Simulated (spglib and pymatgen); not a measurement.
## Nb4FeSi in P4/mcc

Space group P4/mcc (No. 124); a = b = 6.195 Å, c = 5.096 Å, α = β = γ = 90.00°

| atom | site | symmetry | x | y | z |
|---|---|---|---|---|---|
| Nb | 8m | m.. | 0.1529 | 0.3315 | 0.0000 |
| Fe | 2a | 422 | 0.0000 | 0.0000 | 0.2500 |
| Si | 2c | 422 | 0.5000 | 0.5000 | 0.2500 |

**Question.** Expand the sites to the full conventional cell.

**Answer.** 12 atoms, in fractional coordinates:

```tsv
atom	x	y	z
Nb	0.1529	0.3315	0.0000
Nb	0.1529	0.6685	0.5000
Nb	0.3315	0.1529	0.5000
Nb	0.3315	0.8471	0.0000
Nb	0.6685	0.1529	0.0000
Nb	0.6685	0.8471	0.5000
Nb	0.8471	0.3315	0.5000
Nb	0.8471	0.6685	0.0000
Fe	0.0000	0.0000	0.2500
Fe	0.0000	0.0000	0.7500
Si	0.5000	0.5000	0.2500
Si	0.5000	0.5000	0.7500
```

Coordinates from mp-22312 of the Materials Project (computed, not measured). Worked out with spglib and pymatgen to 0.01 Å.
